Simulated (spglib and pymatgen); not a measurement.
Space group P4/nmm, origin choice 1 (No. 129); a = b = 4.3407 Å, c = 9.7921 Å, α = β = γ = 90.00°

```
atom  site  symmetry       x       y       z
----  ----  --------  ------  ------  ------
Tm      2c       4mm  0.5000  0.0000  0.2495
Zn      2b      -4m2  0.5000  0.5000  0.5000
Sn      2a      -4m2  0.0000  0.0000  0.0000
Sn      2c       4mm  0.0000  0.5000  0.3110
```

The cell is strained by +3 % along [010]; perpendicular directions and fractional coordinates are kept.

### Question
Give the symmetry of the changed crystal and its independent sites.

### Answer
Orthorhombic, point group mmm (order 8, from 16), Pearson symbol oP8. Geometry alone; nothing is said of energy. Sites in one of the equivalent settings:

Space group Pmmn, origin choice 1 (No. 59); a = 4.3407 Å, b = 4.4709 Å, c = 9.7921 Å, α = β = γ = 90.00°

```csv
atom,site,symmetry,x,y,z
Tm,2b,mm2,0.5000,0.0000,0.2495
Zn,2a,mm2,0.5000,0.5000,0.5000
Sn,2a,mm2,0.0000,0.0000,0.0000
Sn,2b,mm2,0.0000,0.5000,0.3110
```

The structure is the DFT-relaxed one (GGA, GGA+U or r2SCAN) of Materials Project entry mp-1080619. Worked out with spglib and pymatgen to 0.01 Å.
